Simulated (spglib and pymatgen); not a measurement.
A powder of Sr2NbFeO6 is tetragonal.

Simulated powder pattern, Cu Kα, λ = 1.54184 Å (kinematic, ideal powder, no thermal factors, no anomalous dispersion; the 18 strongest lines at most, above 1 %, up to 2θ = 90°):

| 2θ (°) | I/Imax (%) |
|---|---|
| 15.55 | 4.4 |
| 27.03 | 2.3 |
| 31.34 | 100 |
| 31.40 | 50 |
| 38.66 | 9.2 |
| 41.90 | 1.2 |
| 44.80 | 19 |
| 45.01 | 37 |
| 55.73 | 19 |
| 55.86 | 39 |
| 65.38 | 22 |
| 65.54 | 11 |
| 74.15 | 8.3 |
| 74.44 | 8.3 |
| 74.48 | 8.3 |
| 78.76 | 1.5 |
| 82.90 | 11 |

Q: What lattice and cell parameters give these lines?

A: Centring P, a = b = 5.6972 Å, c = 4.0457 Å, α = β = γ = 90.00°. Lines: 15.55° (100), 27.03° (101), 31.34° (111), 31.40° (200), 38.66° (201), 41.90° (211), 44.80° (002), 45.01° (220), 55.73° (202), 55.86° (311), 65.38° (222), 65.54° (400), 74.15° (113), 74.44° (331), 74.48° (420), 78.76° (421), 82.90° (402). The structure behind the pattern has space group P4/mmm (No. 123); the lines alone need not fix it.

Coordinates from mp-1218744 of the Materials Project (computed, not measured). By spglib and pymatgen, symprec 0.01 Å.
